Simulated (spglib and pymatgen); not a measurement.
Simulated powder pattern, Cu Kα1, λ = 1.54056 Å (kinematic, ideal powder, no thermal factors, no anomalous dispersion; the 14 strongest lines at most, above 1 %, up to 2θ = 90°):

```
2θ (°)  I/Imax (%)
------  ----------
33.45           33
34.54           44
34.56          100
40.07           25
40.80           73
40.84           44
48.57          9.8
54.53           23
58.55           16
66.37           20
67.93          8.6
70.33           12
74.33           12
74.79           14
```

Pick the candidate that matches the pattern.
A. YSiPd, Pmmn, origin choice 1 (No. 59), a = 4.3176 Å, b = 13.9864 Å, c = 7.4440 Å, α = β = γ = 90.00°
B. YGePd, Imm2 (No. 44), a = 4.4154 Å, b = 21.1698 Å, c = 7.6571 Å, α = β = γ = 90.00°
C. Y2(Al3Pd)3, Cmcm (No. 63), a = 13.1519 Å, b = 7.6765 Å, c = 9.3921 Å, α = β = γ = 90.00°
D. Y2Ge2O7, Fd-3m, origin choice 1 (No. 227), a = b = c = 9.9202 Å, α = β = γ = 90.00°

B, YGePd, Imm2 (No. 44), a = 4.4154 Å, b = 21.1698 Å, c = 7.6571 Å, α = β = γ = 90.00°

Other candidates: Y2Ge2O7, DFT-relaxed, Materials Project mp-769396; YSiPd, DFT-relaxed, Materials Project mp-505467; Y2(Al3Pd)3, DFT-relaxed, Materials Project mp-1207714.

Coordinates from mp-1190225 of the Materials Project (computed, not measured). (spglib and pymatgen; tolerance 0.01 Å.)
